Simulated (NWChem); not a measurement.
Isomers of C3H6OSi, each optimised at B3LYP/6-31G* with NWChem, gas phase unless a solvent is named. Flexible species stand in one conformer each, which need not be the lowest. Pople sets run with spherical d functions. Relative energies count from the lowest isomer at each level and are electronic, without zero-point energy, on those geometries.

A: C#CC[SiH2]O
B: C1O[Si@H](C=1)C
C: C1OC=C[SiH2]1

| quantity | A | B | C |
|---|---|---|---|
| relative energy, PBE/def2-SVP (kcal/mol) | ___ | 0.0 | 14.4 |
| relative energy, B3LYP/def2-SVP (kcal/mol) | ___ | 0.0 | 14.8 |
| dipole (D), B3LYP/6-31G* | ___ | 1.52 | 0.18 |
| orbital gap (eV), B3LYP/6-31G* | ___ | 6.46 | 6.58 |

**Question.** Some entries are withheld; supply them.

**Answer.** 
- relative energy, PBE/def2-SVP (kcal/mol), A: 17.5
- relative energy, B3LYP/def2-SVP (kcal/mol), A: 12.0
- dipole (D), B3LYP/6-31G*, A: 1.42
- orbital gap (eV), B3LYP/6-31G*, A: 7.72
